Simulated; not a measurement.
# Converging the k-point mesh: Si2Ru (P4mm, 3 atoms in the cell)

```yaml
crystal:
  lattice:
    - [2.88863, 0.00000, 0.00000]
    - [0.00000, 2.88863, 0.00000]
    - [0.00000, 0.00000, 5.29526]
  atoms:
    - { symbol: Si, position: [0.50000, 0.50000, 0.72995] }
    - { symbol: Si, position: [0.50000, 0.50000, 0.27949] }
    - { symbol: Ru, position: [0.00000, 0.00000, 0.00000] }
```

Method: LDA (PW92), default PAW files made with PBE (plane waves).

Base settings: basis.ecutwfc = 420 eV; kpoints.mp_grid.grid = 11 11 6; hamiltonian.xc = lda; hamiltonian.pseudopotentials = {kind: paw} (the program's default PAW files); scf.occupations.method = fermi_dirac; scf.occupations.width = 0.1 eV.

The second cell is the first with its lattice scaled by 0.98.

Only quantities that move along the ladder and can be compared are tabulated.

The count of work is k-points × plane waves × bands × iterations; it is no time. Core times come from one kind of shared machine, to one figure; runs under 30 s give none.

The starting cell comes from a database of computed structures (which also holds hypothetical and non-ambient phases and stackings), without a prior relaxation at this level. Its lattice was rescaled by up to half a per cent. One atom was moved a little off its site on purpose. Spin polarisation is off. In the base run, with a pressure of about -9 GPa the cell is away from its equilibrium volume at this level. The program's pressure includes its estimate of the finite-basis (Pulay) stress.

```csv
kpoints.mp_grid.grid,free energy less the last step's (meV/atom),energy of the compressed cell less the first (meV/atom),pressure (GPa),largest difference of a force vector from the last step's (eV/Å),count of work / last,core time / last (rough)
2 2 1,-271.73,33.80,-0.24,0.124,0.0017,–
2 2 2,-128.01,24.27,-1.84,0.133,0.0029,–
3 3 2,19.93,-21.25,-9.36,0.287,0.0033,–
4 4 2,25.13,-18.39,-9.03,0.253,0.0057,–
5 5 3,13.64,-14.14,-8.27,0.095,0.0057,–
6 6 4,-0.75,-19.68,-9.03,0.011,0.014,–
7 7 4,1.78,-21.84,-9.36,0.056,0.014,–
8 8 5,0.80,-19.28,-8.90,0.010,0.022,–
9 9 5,0.46,-18.18,-8.83,0.002,0.022,–
10 10 6,-0.08,-19.27,-8.93,0.002,0.040,–
11 11 6,-0.42,-19.62,-8.96,0.003,0.040,–
12 12 7,0.05,-19.72,-9.02,0.003,0.054,–
13 13 7,-0.23,-19.49,-9.00,0.004,0.054,–
15 15 8,0.17,-19.66,-8.98,0.003,0.086,–
16 16 9,0.02,-19.50,-8.98,0.000,0.11,–
20 20 11,0.01,-19.54,-9.00,0.001,0.19,–
22 22 12,0.01,-19.52,-8.97,0.000,0.26,–
25 25 14,-0.01,-19.48,-8.98,0.000,0.35,0.2
27 27 15,0.01,-19.51,-8.98,0.000,0.40,0.3
30 30 17,0.00,-19.49,-8.98,0.000,0.59,0.4
33 33 18,0.00,-19.50,-8.98,0.000,0.73,0.5
37 37 20,0.00,-19.49,-8.98,0.000,1.0,1
```

Coarsest kpoints.mp_grid.grid that holds the forces within 0.02 eV/Å of the last step, with all finer ones: 8 8 5, at 0.022 of the last step's count of work; the step before is off by 0.056 eV/Å.

Coarsest kpoints.mp_grid.grid that holds the free energy within 0.5 meV/atom of the last step, with all finer ones: 9 9 5, at 0.022 of the last step's count of work; the step before is off by 0.80 meV/atom.

Coarsest kpoints.mp_grid.grid that holds the pressure within 0.2 GPa of the last step, with all finer ones: 8 8 5, at 0.022 of the last step's count of work; the step before is off by 0.38 GPa.

Keys are those of the program.
